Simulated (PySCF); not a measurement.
Gas-phase reaction: GeF3 + H2 = GeH2 + 3 F

Method: PySCF energies plus ideal-gas RRHO corrections (1 bar). † marks an energy on the PBE0/def2-TZVP geometry and frequencies; other levels use their own. CCSD(T) freezes the core. 6-31G* has spherical d functions here. Open shells (unrestricted): GeF3 (multiplicity 2), F (multiplicity 2, electronic degeneracy 6); the rest are closed-shell singlets. Spin-orbit splitting is ignored; it lowers the true energy and changes the entropy of F. B3LYP is the form with VWN-RPA correlation. Ge: all electrons, no relativistic terms. GeF3, GeH2: computed as isolated molecules; such fragments, hydroxides, amides, oligomers or adducts are transient or little studied in the gas. CCSD(T) isn't extrapolated to the basis-set limit; its ΔH°(298 K) is 1125.4 kJ in def2-SVP and 1203.2 kJ in def2-TZVPP. The harmonic model lacks anharmonicity and excited electronic states, which grow with temperature; levels with a mode under 35 cm⁻¹ are left out.

ΔH° and ΔS° at 298 K: B3LYP/6-31G* 1196 kJ, 271 J/K; B3LYP/def2-TZVP† 1204 kJ, 272 J/K; BLYP/def2-TZVP† 1241 kJ, 272 J/K; CCSD(T)/def2-SVP† 1125 kJ, 272 J/K.

Problem. With the heat capacities included, give log10 K (1 bar) at 600, 800, 1000, 1400, 1800 K from B3LYP/6-31G*, B3LYP/def2-TZVP†, BLYP/def2-TZVP†, CCSD(T)/def2-SVP†.

Solution. 
```
T (K)  B3LYP/6-31G*  B3LYP/def2-TZVP†  BLYP/def2-TZVP†  CCSD(T)/def2-SVP†
-----  ------------  ----------------  ---------------  -----------------
600           -90.0             -90.6            -93.9              -83.8
800           -63.9             -64.4            -66.9              -59.3
1000          -48.3             -48.7            -50.7              -44.6
1400          -30.5             -30.7            -32.1              -27.8
1800          -20.6             -20.7            -21.8              -18.5
```
